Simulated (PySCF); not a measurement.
Gas-phase reaction: 2 SiF4.NH3 + SiF4 ⇌ N2 + 3 SiF2 + 6 HF

Computed with PySCF and rigid-rotor harmonic-oscillator thermochemistry at 1 bar. † marks an energy on the PBE0/def2-TZVP geometry and frequencies; other levels use their own. MP2 freezes the core. 6-31G* has spherical d functions here. All species are closed-shell singlets. B3LYP is the form with VWN-RPA correlation. Adducts (SiF4.NH3) have no counterpoise correction, and HF, PBE, BLYP, B3LYP and PBE0 lack dispersion. SiF4.NH3: computed as isolated molecules; such fragments, hydroxides, amides, oligomers or adducts are transient or little studied in the gas. MP2 isn't extrapolated to the basis-set limit; its ΔH°(298 K) is 1431.8 kJ in def2-SVP and 1472.2 kJ in def2-TZVPP. The harmonic model lacks anharmonicity and excited electronic states, which grow with temperature; levels with a mode under 35 cm⁻¹ are left out. Internal rotation in SiF4.NH3 is treated as a harmonic vibration of one conformer, which makes the entropy rough.

```tsv
level	ΔE electronic, kJ	ΔH°(298 K), kJ	ΔS°(298 K), J/K	ΔG°(1000 K), kJ
B3LYP/6-31G*	1688	1610	1038	574
B3LYP/def2-TZVP†	1464	1393	1040	356
BLYP/def2-TZVP†	1348	1277	1040	240
MP2/def2-SVP†	1502	1432	1040	395
MP2/def2-TZVPP†	1543	1472	1040	435
PBE0/def2-SVP†	1574	1503	1040	467
PBE0/def2-TZVP	1551	1480	1040	443
ωB97X-V/def2-TZVP†	1578	1507	1040	470
```
ΔH° is lowest at BLYP/def2-TZVP† and highest at B3LYP/6-31G*. No reference value is set beside these.
